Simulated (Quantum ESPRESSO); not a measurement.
Sr₂H₃NO₆, space group P-62m (No. 189):

```
CELL_PARAMETERS angstrom
      6.70433     0.00000     0.00000
     -3.35216     5.80612     0.00000
      0.00000     0.00000     3.59152
ATOMIC_POSITIONS crystal
  Sr 0.66667 0.33333 0.50000
  Sr 0.33333 0.66667 0.50000
  H  0.67901 0.67901 0.00000
  H  0.00000 0.32099 0.00000
  H  0.32099 0.00000 0.00000
  N  0.00000 0.00000 0.50000
  O  0.18922 0.18922 0.50000
  O  0.00000 0.81078 0.50000
  O  0.81078 0.00000 0.50000
  O  0.53341 0.53341 0.00000
  O  0.00000 0.46659 0.00000
  O  0.46659 0.00000 0.00000
```
The cell comes from the Materials Project (a computed structure). It is Sr2H3NO6 in P-62m; whether this form has been observed was not checked. Stability against distortions was not tested. Forces on the atoms reach 0.47 eV/Å at this level.

```json
[
 {"site": "Sr", "Wyckoff letter": "d", "site symmetry": "-6"},
 {"site": "H", "Wyckoff letter": "f", "site symmetry": "m2m"},
 {"site": "N", "Wyckoff letter": "b", "site symmetry": "-62m"},
 {"site": "O1", "Wyckoff letter": "g", "site symmetry": "m2m"},
 {"site": "O2", "Wyckoff letter": "f", "site symmetry": "m2m"}
]
```

Cores are frozen. Against all-electron runs on small test molecules, this scheme's |Vzz| missed by −3 to +1 % on H, under 1 % on N, −2 to +6 % on O. Sr had no test against all-electron runs.

### Question
Where does symmetry force the field gradient to vanish or to be axial, and what does PBE PAW (JTH datasets; density from pw.x of a modified build of Quantum ESPRESSO, gradients reconstructed from it by a script) give?

### Answer
```json
[
 {"site": "Sr", "by symmetry": "axial, η = 0 (an axis of order 3 or more)", "Vzz (a.u.)": "-0.376", "η_Q": "0.00"},
 {"site": "H", "by symmetry": "η is free", "Vzz (a.u.)": "0.439", "η_Q": "0.00"},
 {"site": "N", "by symmetry": "axial, η = 0 (an axis of order 3 or more)", "Vzz (a.u.)": "-0.066", "η_Q": "0.00"},
 {"site": "O1", "by symmetry": "η is free", "Vzz (a.u.)": "2.235", "η_Q": "0.78"},
 {"site": "O2", "by symmetry": "η is free", "Vzz (a.u.)": "1.327", "η_Q": "0.00"}
]
```
